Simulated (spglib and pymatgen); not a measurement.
# AsRu in Pnma

Space group Pnma (No. 62); a = 5.732 Å, b = 3.343 Å, c = 6.369 Å, α = β = γ = 90.00°

| atom | site | symmetry | x | y | z |
|---|---|---|---|---|---|
| As | 4c | .m. | 0.1962 | 0.2500 | 0.4301 |
| Ru | 4c | .m. | 0.0054 | 0.7500 | 0.2045 |

The cell is strained by +3 % along [100]; perpendicular directions and fractional coordinates are kept.

Which space group has the crystal after this change?

Orthorhombic, point group mmm (order 8, from 8), Pearson symbol oP8. Geometry alone; nothing is said of energy. Sites in one of the equivalent settings:

Space group Pnma (No. 62); a = 5.903 Å, b = 3.343 Å, c = 6.369 Å, α = 90.00°, β = 90.00°, γ = 90.00°

```tsv
atom	site	symmetry	x	y	z
As	4c	.m.	0.1962	0.2500	0.4301
Ru	4c	.m.	0.0054	0.7500	0.2045
```

The structure is the DFT-relaxed one (GGA, GGA+U or r2SCAN) of Materials Project entry mp-15650. Worked out with spglib and pymatgen to 0.01 Å.
